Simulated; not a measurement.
## Nb2NO2 MXene monolayer in a perpendicular field

Aim: how the Nb2NO2 MXene monolayer screens a field along its normal, and what the field does to its bands. A positive field points along +c.

Main program and level: unnamed code; plane-wave DFT, PBE-D3(BJ), built-in PAW (set soft_1); PAW set soft_1.

### Step 1. Set-up

The cell holds 5 atoms: 2 O, 2 Nb and 1 N. Its edges and angles: a = 3.079 Å, b = 3.079 Å, c = 40.598 Å, α = 90.0°, β = 90.0°, γ = 120.0°. Vacuum lies along c.

### Step 2. Relaxation

The starting cell is a guess, so the in-plane lattice and the atoms are relaxed first, with the slab cut off from its images along the normal.

input.yaml

```yaml
crystal:
  lattice:
    - [3.079076, 0.0, 0.0]
    - [-1.539538, 2.6665580362, 0.0]
    - [0.0, 0.0, 40.5981836167]
  atoms:
    - { symbol: O, position: [0.3333333333, 0.6666666667, 0.440906425] }
    - { symbol: Nb, position: [0.6666666667, 0.3333333333, 0.4700744898], spin: 1.0 }
    - { symbol: "N", position: [0.0, 0.0, 0.5] }
    - { symbol: Nb, position: [0.3333333333, 0.6666666667, 0.5299255102], spin: 1.0 }
    - { symbol: O, position: [0.6666666667, 0.3333333333, 0.559093575] }
  periodic: [true, true, false]
magnetization:
  spin_polarized: true
kpoints:
  mp_grid: { grid: [12, 12, 1] }
hamiltonian:
  xc: pbe
  dispersion: d3bj
  pseudopotentials: { kind: paw, paw: { folder: soft_1 } }
scf:
  occupations: { method: fermi_dirac, width: 0.05 }
  convergence: { dr2_threshold: 1.0e-09 }
relax:
  f_tol: 0.004
  max_steps: 90
  cell: {}
output:
  write_potential: true
  write_density: true
  volumetric_format: npy
```

Run with:

```bash
dft run input.yaml --threads 2 --pin off --max-ram 3072MiB --backend cpu --events-out ev --progress --plain --runs-dir out
```

Numbers of over 12 decimals in the logs are rounded to 6 here.

What it wrote:

```text
Warning: relax.cell: scf.convergence.dr2_threshold = 1e-9 eV is looser than the 2.28324849887e-10 eV advised for a relaxation that steers and ends on the stress (1e-10 eV for each atom of the cell: 5, times the square of relax.cell.stress_2d_tol = 0.05 N/m over 14.8 Å (the atoms' height at the walk's start and 5 Å past either face), 3.379e-2 GPa, over a crystal's default 0.05). What an SCF threshold leaves in a stress goes as its square root, and in the free energy as the threshold itself, and one threshold admits the most on a small cell: [figures from the program's tests cut] Set scf.convergence.dr2_threshold to 2.28324849887e-10 eV or tighter. [rest of the remark cut]
Engine: dft, aarch64-unknown-linux-gnu
Pseudopotentials: kind: paw
Pseudopotential: O, paw, valence charge 6, recommended cutoff 420 eV (normal), soft_1/O.paw
Pseudopotential: Nb, paw, valence charge 13, recommended cutoff 420 eV (normal), soft_1/Nb.paw
Pseudopotential: N, paw, valence charge 5, recommended cutoff 420 eV (normal), soft_1/N.paw
Functional definition: PBE
  parameter kappa = 0.804
  parameter beta = 0.066725
  exchange = pbe_x(kappa = kappa, mu = beta*pi^2/3)
  correlation = pbe_c(beta = beta)
Crystal: 5 atoms, lattice volume = 333.333 Å³
Basis set: ecut = 420 eV, 6483 PW (Γ), exchange–correlation on 48×48×576 points (8 copies of the dense FFT grid, shifted against one another)
Bands: 28, of which v1, the nominal top of the filled ones, is band 22 counted from 1 (21 counted from 0)
Symmetry: 12 space group operations
Space group: P-3m1 (ITA 164), of the structure as read, at distance tolerance 6.9e-5 Å
Magnetic group: BNS 164.85 (UNI 1315), of the structure as read, at distance tolerance 6.9e-5 Å
k-points: 19 of 144
Non-local potential: O, projectors of the file, l = 0: 2, l = 1: 2, l = 2: 1
Non-local potential: Nb, projectors of the file, l = 0: 3, l = 1: 2, l = 2: 2, l = 3: 1
Non-local potential: N, projectors of the file, l = 0: 2, l = 1: 2, l = 2: 1
PAW form: soft (Blöchl's): semilocal exchange-correlation on the pseudo side does not see the compensation charge
PAW one-centre angular grid: O, 110 points (default); XC on 64 Gauss nodes
PAW one-centre angular grid: Nb, 590 points (default); XC on 64 Gauss nodes
PAW one-centre angular grid: N, 110 points (default); XC on 64 Gauss nodes
Initial density: superposition of atomic densities (neutral atoms: chi_scale 0, normalization atom)
Starting moments: Σ|m| = 2 μB on 2 of 5 sites
Initial wavefunctions: pseudopotential atomic-orbital guess
Functional: x = pbe(κ = 0.804, μ = 0.219515), c = pbe(β = 0.066725)
SCF iter   1: F=—  HF=-10633.913697 eV  |F-HF|=—  |Δ(HF+E_count)|=         —  Δρ=4.43e-2 (↑4.43e-2 ↓4.06e-2)  dr2=2.89e1  dr2_m=1.78e-1  M=0.569 μB ∫|m|=0.724 μB  β_m=0.30  ethr=3.10e-3  ⟨swp⟩=14.4  Hψ=8436  notcnv=0
Mixer restart at iter 1: flushing history
preconditioner: auto → LDOS  [metal: Δε(μ)=0.027 eV  Ē_g=11.621 eV  σ=0.050 eV  W_gap=0.13  n_scr=24 (ndim 8)  ℏωp=10.6 eV  f_vac=0.800  D(μ)=1.60/eV (n_scr^D=12)]
spin=Collinear: LDOS preconditioning applied to the charge; magnetization (m = ρ↑ − ρ↓) channel mixes plain (no charge-response kernel on spin).
SCF iter   2: F=—  HF=-10629.534424 eV  |F-HF|=—  |Δ(HF+E_count)|=    4.38e0  Δρ=2.22e-2 (↑2.22e-2 ↓1.87e-2)  dr2=7.01e0  dr2_m=1.01e-1  M=0.445 μB ∫|m|=0.625 μB  β_m=0.44  ethr=3.10e-3  ⟨swp⟩=5.0  Hψ=3662  notcnv=0  defer=30
SCF iter   3: F=—  HF=-10628.711614 eV  |F-HF|=—  |Δ(HF+E_count)|=   8.23e-1  Δρ=6.75e-3 (↑6.75e-3 ↓6.52e-3)  dr2=1.95e-1  dr2_m=2.65e-2  M=0.248 μB ∫|m|=0.403 μB  β_m=0.59  ethr=3.10e-3  ⟨swp⟩=4.7  Hψ=3461  notcnv=0  defer=29
SCF iter   4: F=—  HF=-10628.832900 eV  |F-HF|=—  |Δ(HF+E_count)|=         —  Δρ=3.16e-3 (↑3.16e-3 ↓1.80e-3)  dr2=3.73e-2  dr2_m=1.34e-2  M=0.056 μB ∫|m|=0.120 μB  β_m=0.59  ethr=4.53e-4  ⟨swp⟩=4.1  Hψ=2738  notcnv=0  defer=24
SCF iter   5: F=—  HF=-10628.834212 eV  |F-HF|=—  |Δ(HF+E_count)|=   1.31e-3  Δρ=1.08e-3 (↑1.08e-3 ↓7.86e-4)  dr2=1.27e-3  dr2_m=2.50e-3  M=0.024 μB ∫|m|=0.061 μB  β_m=0.76  ethr=8.68e-5  ⟨swp⟩=3.5  Hψ=2502  notcnv=0  defer=24
SCF iter   6: F=—  HF=-10628.835170 eV  |F-HF|=—  |Δ(HF+E_count)|=   9.58e-4  Δρ=2.78e-4 (↑2.07e-4 ↓2.78e-4)  dr2=1.28e-4  dr2_m=1.54e-4  M=0.005 μB ∫|m|=0.016 μB  β_m=0.84  ethr=2.95e-6  ⟨swp⟩=3.8  Hψ=2663  notcnv=0  defer=24
SCF iter   7: F=—  HF=-10628.835229 eV  |F-HF|=—  |Δ(HF+E_count)|=   5.94e-5  Δρ=6.27e-5 (↑2.17e-5 ↓6.27e-5)  dr2=2.30e-5  dr2_m=3.66e-6  M=0.000 μB ∫|m|=0.002 μB  β_m=0.85  ethr=2.99e-7  ⟨swp⟩=3.4  Hψ=2458  notcnv=0  defer=24
SCF iter   8: F=—  HF=-10628.835216 eV  |F-HF|=—  |Δ(HF+E_count)|=   1.33e-5  Δρ=1.10e-5 (↑1.10e-5 ↓9.15e-6)  dr2=1.01e-6  dr2_m=1.27e-7  M=-0.000 μB ∫|m|=0.000 μB  β_m=0.83  ethr=5.35e-8  ⟨swp⟩=3.5  Hψ=2252  notcnv=0  defer=24
SCF iter   9: F=—  HF=-10628.835217 eV  |F-HF|=—  |Δ(HF+E_count)|=   1.07e-6  Δρ=3.88e-6 (↑3.88e-6 ↓3.70e-6)  dr2=1.39e-7  dr2_m=1.47e-8  M=-0.000 μB ∫|m|=0.000 μB  β_m=0.86  ethr=2.35e-9  ⟨swp⟩=3.6  Hψ=2535  notcnv=0  defer=24
SCF iter  10: F=—  HF=-10628.835217 eV  |F-HF|=—  |Δ(HF+E_count)|=   2.17e-7  Δρ=9.01e-7 (↑9.01e-7 ↓6.42e-7)  dr2=2.49e-9  dr2_m=1.11e-9  M=-0.000 μB ∫|m|=0.000 μB  β_m=0.88  ethr=3.23e-10  ⟨swp⟩=3.6  Hψ=2392  notcnv=0  defer=24
SCF iter  11: F=—  HF=-10628.835217 eV  |F-HF|=—  |Δ(HF+E_count)|=   2.15e-8  Δρ=2.13e-7 (↑1.38e-7 ↓2.13e-7)  dr2=2.07e-10  dr2_m=3.86e-11  M=-0.000 μB ∫|m|=0.000 μB  β_m=0.85  ethr=5.79e-12  ⟨swp⟩=3.6  Hψ=2596  notcnv=0  defer=24
SCF iter  12: F=-10628.835217 eV  HF=-10628.835217 eV  |F-HF|=1.46e-10  |Δ(HF+E_count)|=   1.79e-9  Δρ=4.34e-8 (↑4.31e-8 ↓4.34e-8)  dr2=5.53e-12  dr2_m=3.55e-12  M=-0.000 μB ∫|m|=0.000 μB  ethr=1.00e-12  ⟨swp⟩=9.0  Hψ=8523  notcnv=0
WARN: the starting moments were not kept: the SCF closed with an absolute magnetisation of 1.8e-6 μB, where they sum to 2 μB in size (2 sites). That is at most 0.1 of that sum. Measured as dr2_m measures the in/out step, that magnetisation stands 5.6e-13 eV from none, at or under the dr2_threshold of 1.0e-9 eV: it is no larger than a step whose dr2_m would equal this threshold. The system may hold no moment; this SCF [...]
SCF 1 converged in 12 iterations: F = -10628.835217 eV  dr2 = 5.53e-12
  greatest PAW one-centre occupation: 0.998 electrons in one spin orbital (limit 2), on the Nb atom at site 3 (counted from 0), in its partial waves of l = 0
[...]
relax step   5: F+E_penalty+E_count = -10628.98202733 eV  Δ(F+E_penalty+E_count) = -3.443e-4 eV  max|allowed force component| = 1.749e-3 eV/Å  Δτ_max = 0.0014 Å  P = -0.005 N/m  Ω = 340.342 Å³  energy of the carried Pulay correction = -2.515e-3 eV  fix = [c, alpha, beta]  reactions: c -0.000 N/m  (7 SCF iters, accepted)
[...]
relax step   6: F+E_penalty+E_count = -10628.98490942 eV  Δ(F+E_penalty+E_count) = -2.882e-3 eV  max|allowed force component| = 1.660e-3 eV/Å  Δτ_max = 0.0000 Å  P = +0.069 N/m  Ω = 340.342 Å³  fix = [c, alpha, beta]  reactions: c +0.000 N/m  stress off target by 6.88e-2 N/m on what of the cell is left free  SCF on the basis re-selected at this cell (its energy is not comparable with the rows above)  (5 SCF iters)
[...]
relax step   7: F+E_penalty+E_count = -10628.98487145 eV  Δ(F+E_penalty+E_count) = +3.797e-5 eV  max|allowed force component| = 2.868e-4 eV/Å  Δτ_max = 0.0004 Å  P = +0.002 N/m  Ω = 340.470 Å³  energy of the carried Pulay correction = -4.489e-5 eV  fix = [c, alpha, beta]  reactions: c +0.000 N/m  (6 SCF iters, accepted)
iter 1 solved again at ethr=9.14e-8 eV; its pass at ethr=3.10e-3 eV (dr2=3.93e-5 eV) is discarded
SCF iter   1: F=—  HF=-10628.984759 eV  |F-HF|=—  |Δ(HF+E_count)|=         —  Δρ=5.25e-6 (↑5.25e-6 ↓5.25e-6)  dr2=9.05e-9  dr2_m=5.94e-12  M=-0.000 μB ∫|m|=0.000 μB  β_m=0.65  ethr=9.14e-8  ⟨swp⟩=7.7  Hψ=15332  notcnv=0
eigensolver tolerance schedule: the retry pair's looser diagonalisation over-reported the residual by 4341.20 of it (diagonalisation noise at 0.15 of the residual, at the tolerance the schedule requests for it); recorded, not acted on — ethr = c·dr2/N_el stays at c = 1.0e-1
preconditioner: auto → LDOS  [metal: Δε(μ)=0.029 eV  Ē_g=10.099 eV  σ=0.050 eV  W_gap=0.14  n_scr=22 (ndim 8)  ℏωp=10.5 eV  f_vac=0.815  D(μ)=2.23/eV (n_scr^D=14)]
spin=Collinear: LDOS preconditioning applied to the charge; magnetization (m = ρ↑ − ρ↓) channel mixes plain (no charge-response kernel on spin).
SCF iter   2: F=—  HF=-10628.984873 eV  |F-HF|=—  |Δ(HF+E_count)|=   1.14e-4  Δρ=1.85e-6 (↑1.85e-6 ↓1.85e-6)  dr2=1.72e-9  dr2_m=1.69e-12  M=-0.000 μB ∫|m|=0.000 μB  β_m=0.58  ethr=2.10e-11  ⟨swp⟩=6.1  Hψ=4344  notcnv=0
SCF iter   3: F=—  HF=-10628.984900 eV  |F-HF|=—  |Δ(HF+E_count)|=   2.78e-5  Δρ=7.11e-7 (↑7.11e-7 ↓7.10e-7)  dr2=1.82e-10  dr2_m=6.27e-13  M=-0.000 μB ∫|m|=0.000 μB  β_m=0.68  ethr=4.01e-12  ⟨swp⟩=5.0  Hψ=2788  notcnv=0
SCF iter   4: F=-10628.984911 eV  HF=-10628.984911 eV  |F-HF|=1.50e-7  |Δ(HF+E_count)|=   1.03e-5  Δρ=4.10e-8 (↑4.10e-8 ↓4.02e-8)  dr2=9.82e-12  dr2_m=5.78e-14  M=-0.000 μB ∫|m|=0.000 μB  ethr=1.00e-12  ⟨swp⟩=13.8  Hψ=9678  notcnv=0
the starting moments were not kept: the SCF closed with an absolute magnetisation of 5.2e-7 μB, where they sum to 2 μB in size (2 sites). That is at most 0.1 of that sum. Measured as dr2_m measures the in/out step, that magnetisation stands 2.7e-14 eV from none, at or under the dr2_threshold of 1.0e-9 eV: it is no larger than a step whose dr2_m would equal this threshold.
SCF 8 converged in 4 iterations: F = -10628.984911 eV  dr2 = 9.82e-12
relax step   8: F+E_penalty+E_count = -10628.98491084 eV  Δ(F+E_penalty+E_count) = -3.939e-5 eV  max|allowed force component| = 2.898e-4 eV/Å  Δτ_max = 0.0000 Å  P = +0.003 N/m  Ω = 340.470 Å³  fix = [c, alpha, beta]  reactions: c +0.000 N/m  stress off target by 2.56e-3 N/m on what of the cell is left free  SCF on the basis re-selected at this cell (its energy is not comparable with the rows above)  (4 SCF iters)
basis re-selected at this cell: Δ(F+E_penalty+E_count) = -3.939e-5 eV, ΔP = +0.001 N/m vs the last step (what re-selecting the basis moved, of the pressure what is left beyond the Pulay correction that the steps carried, after the strain that the cell walked since its last selection, with what the two solves' SCF thresholds leave and, on support functions, any second-order correction that the steps lacked; it is no m [...]
WARN: The output density's exchange-correlation potential varies sharply where the density is thin. Do not read a vacuum level from v_tot or v_xc, or from such a field of the output density. On a cell that repeats whose density bears no net charge and no dipole along the vacuum's axis use v_es (v_loc + v_h of the components); under efield.dipole_correction with no amplitude use v_es + v_field, which holds any externa [...]
SCF converged after 4 iterations
Magnetization: -0.0000 μB (21.5000 up, 21.5000 down)
Absolute magnetization: 0.0000 μB (∫|ρ↑−ρ↓|, with the PAW one-centre terms)
Spin contamination: 0.0000 ħ² per cell (⟨S²⟩ above its minimum at these occupations)
Per-site moments (μB) at R_I (Å): [(1.758528030723417e-8, 0.864607), (-1.0370362500772234e-7, 0.864607), (3.403240876565043e-8, 0.891767), (-1.0370362498488545e-7, 0.864607), (1.7585280296975553e-8, 0.864607)]
Free energy (F): -10628.984911 eV
Harris-Foulkes:  -10628.984911 eV  (|F-HF|=1.50e-7)
Internal energy: -10628.967566 eV  (E = F + TS)
E sigma→0 (E₀):  -10628.976239 eV
Entropy (-TS):   -0.017344 eV (-3.469 meV/atom)
Fermi energy:    -5.639234 eV
--- Per-component energies (eV) ---
  E_band       = -1072.291871
  E_kinetic    = 1214.485997
  E_local      = -167878.562241  (includes V_loc(G=0)·N_el)
  E_nonlocal   = 323.873280
  E_hartree    = 83134.211959
  E_xc         = -535.956180
  E_vxc        = -661.869572  (∫ρ·V_xc dr)
  E_paw        = -6615.208798  (= ΣΔE_a)
  E_vpaw       = -338.646039  (= ΣTr[D̂ρ^β])
  E_aug_tail   = 0.002500  (compensation charges beyond the density's cutoff)
  E_ewald      = 79729.493593
  E_disp       = -1.307676  (pairwise vdW)
  E_smearing   = -0.017344  (= −TS)
  E_closure    = 0.000000  (closes the sum)
  Σ components = -10628.984911   (vs F -10628.984911, Δ=0.00e0)
--- Forces (eV/Å), atoms counted from 1 ---
  atom   1  O      0.00000000     0.00000000    -0.00018559
  atom   2  Nb     0.00000000     0.00000000     0.00028981
  atom   3  N     -0.00000000     0.00000000     0.00000000
  atom   4  Nb     0.00000000    -0.00000000    -0.00028981
  atom   5  O     -0.00000000    -0.00000000     0.00018559
  max |Σ_I F_I| component: 1.85e-17 eV/Å
--- 2D stress c σ (N/m, compression-positive) ---
        0.002564      -0.000000       0.000000
       -0.000000       0.002564       0.000000
        0.000000       0.000000       0.000000
  P = ½ c Tr σ = 0.0026 N/m
--- Band table (eV; the first three rows and the last of 38) ---
  k-point 0 ↑: bands = [... 18 lower, -9.0429, -9.0429, -6.8941, -6.8941, -5.8714, -4.6820, -4.6820, -3.6781, ... 2 higher]
  k-point 1 ↑: bands = [... 18 lower, -9.2846, -9.0658, -6.8148, -6.5935, -5.9290, -4.6139, -4.5164, -3.6662, ... 2 higher]
  k-point 2 ↑: bands = [... 18 lower, -9.6758, -8.9693, -7.0197, -6.0326, -5.6353, -4.3337, -4.2972, -3.6226, ... 2 higher]
  k-point 18 ↓: bands = [... 18 lower, -10.0051, -10.0051, -5.6644, -5.5446, -5.5446, -3.5422, -3.5422, -3.5106, ... 2 higher]
  the weakly bound empty levels are not read free of the cell's end (no_gap_told)
--- Relaxed structure (6 steps of the walk, 6 accepted, 2 SCFs on fresh bases) ---
  F+E_penalty+E_count = -10628.98491084 eV   max|allowed force component| = 2.898e-4 eV/Å   (the final SCF, on the basis selected at the relaxed cell)
  cell:  # Å, volume = 340.4702 Å³
    - [3.111866, 0, 0]
    - [-1.555933, 2.694955, 0]
    - [0, 0, 40.5981836167]
  atoms:
    - { symbol: O, position: [0.333333, 0.666667, 0.443793] }
    - { symbol: Nb, position: [0.666667, 0.333333, 0.470383] }
    - { symbol: N, position: [0, 0, 0.5] }
    - { symbol: Nb, position: [0.333333, 0.666667, 0.529617] }
    - { symbol: O, position: [0.666667, 0.333333, 0.556207] }
```

The job ended after 1.9 min (2 threads of Arm Neoverse V1, shared host; peak memory 0.76 GiB; 3.8 min of CPU time).

Step by step:

```csv
step,energy less that of the first step (eV),largest force component (eV/Å),volume (Å³)
1,0.0000,1.4194,333.33
2,-0.0868,0.4343,348.02
3,-0.1449,0.1815,341.25
4,-0.1465,0.0492,340.80
5,-0.1468,0.0017,340.34
6*,-0.1497,0.0017,340.34
7,-0.1497,0.0003,340.47
8*,-0.1497,0.0003,340.47
```

Relaxation steps marked * repeat the geometry before them on a plane-wave basis chosen anew for their cell, so energy and pressure can jump there.

The run keeps the 12 symmetry operations that it works with, so distortions that break them were not tested.

```csv
cell as run,before,after,change
a (Å),3.079,3.112,+1.1 %
b (Å),3.079,3.112,+1.1 %
```

The atoms that moved most (Å, along periodic axes as changes of fractional coordinates times the final cell, across vacuum about the mean position):

```csv
atom,dx,dy,dz,length
O1,0.000,0.000,0.117,0.117
O5,0.000,0.000,-0.117,0.117
Nb2,0.000,0.000,0.013,0.013
Nb4,0.000,0.000,-0.013,0.013
```

Final coordinates:

```cif
data_structure
_symmetry_space_group_name_H-M 'P 1'
_symmetry_Int_Tables_number 1
_cell_length_a 3.1119
_cell_length_b 3.1119
_cell_length_c 40.5982
_cell_angle_alpha 90.000
_cell_angle_beta 90.000
_cell_angle_gamma 120.000
_cell_volume 340.47
loop_
_atom_site_label
_atom_site_type_symbol
_atom_site_fract_x
_atom_site_fract_y
_atom_site_fract_z
_atom_site_occupancy
O1 O 0.33333 0.66667 0.44379 1
Nb2 Nb 0.66667 0.33333 0.47038 1
N3 N 0.00000 0.00000 0.50000 1
Nb4 Nb 0.33333 0.66667 0.52962 1
O5 O 0.66667 0.33333 0.55621 1
```

This step gave:

```yaml
energy_at_zero_smearing: -10628.9762 eV
```

The lattice constant a goes from 3.079 to 3.112 Å.

(Part 1 of 2 ends here.)

[Logs are printed without paths, hosts, clocks, repeated set-up lines and the standing remarks that a program may print on its own settings, such as how far it seeks lower states.]

[Hosts, paths, dates, database ids (printed as entryN), source tags and the programs' standing remarks are cut or masked in the printed files.]

[Maps of the electrostatic potential energy from the program leave out the sawtooth potential of an applied field or a dipole correction, so their vacuum need not be flat; planar profiles and work functions include it.]
